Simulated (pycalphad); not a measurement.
Computed with pycalphad from the COST 507 light-alloy database (1999), at 1 atm. These are 1990s assessments: newer ones move some temperatures and phases. Phase fractions are per mole of atoms.

**Question.** Give the equilibrium state of Sn-0.4899Al (wt.%) at 500 K.

**Answer.** 
```
T = 500.00 K, P = 101325 Pa, N = 1 mol of atoms
G = -26974 J/mol, H = 6035 J/mol, S = 66.02 J/(mol K)  (SER reference)
chemical potentials (J/mol): Sn -27220, Al -15579
phase             fraction      x(Sn)      x(Al)
BCT_A5              0.9885     0.9902     0.0098
FCC_A1              0.0115   3.71e-05     1.0000
```

FCC_A1 is fcc; BCT_A5 is bct (Sn).
